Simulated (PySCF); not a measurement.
Gas-phase reaction: 2 SnO + 2 H2O2 → 2 SnH2 + 3 O2

Computed with PySCF and rigid-rotor harmonic-oscillator thermochemistry at 1 bar. S°(298 K) at PBE0/def2-TZVP differs from the NASA 1993 table for H2O2 (-8 J/mol/K); whether the harmonic model or the table's entry is off was not settled. † marks an energy on the PBE0/def2-TZVP geometry and frequencies; other levels use their own. MP2 and CCSD(T) freeze the core. Open shells (unrestricted): O2 (multiplicity 3); the rest are closed-shell singlets. B3LYP is the form with VWN-RPA correlation. Sn: scalar-relativistic def2 core potential, no spin-orbit coupling. No R ln 2 is added for the mirror-image form of H2O2. SnH2: computed as isolated molecules; such fragments, hydroxides, amides, oligomers or adducts are transient or little studied in the gas. MP2 isn't extrapolated to the basis-set limit; its ΔH°(298 K) is 612.0 kJ in def2-SVP and 776.5 kJ in def2-TZVPP. CCSD(T) isn't extrapolated to the basis-set limit; its ΔH°(298 K) is 534.5 kJ in def2-SVP and 666.1 kJ in def2-TZVPP. The harmonic model lacks anharmonicity and excited electronic states, which grow with temperature; levels with a mode under 35 cm⁻¹ are left out. Internal rotation in H2O2 is treated as a harmonic vibration of one conformer, which makes the entropy rough. Warning, large T1 diagnostic: SnO (CCSD(T)/def2-SVP†).

```csv
level,"ΔE electronic, kJ","ΔH°(298 K), kJ","ΔS°(298 K), J/K","ΔG°(1400 K), kJ"
B3LYP/def2-TZVP†,645,582,157,354
BLYP/def2-TZVP†,677,614,157,386
CCSD(T)/def2-SVP†,598,534,157,307
MP2/def2-SVP†,675,612,157,384
MP2/def2-TZVPP†,840,776,157,549
PBE/def2-SVP,571,511,153,290
PBE/def2-TZVP†,671,608,157,380
PBE0/def2-SVP†,518,455,157,227
LDA/def2-TZVP†,770,707,157,479
ωB97X-V/def2-TZVP†,613,550,157,322
```
ΔH° is lowest at PBE0/def2-SVP† and highest at MP2/def2-TZVPP†. No reference value is set beside these.
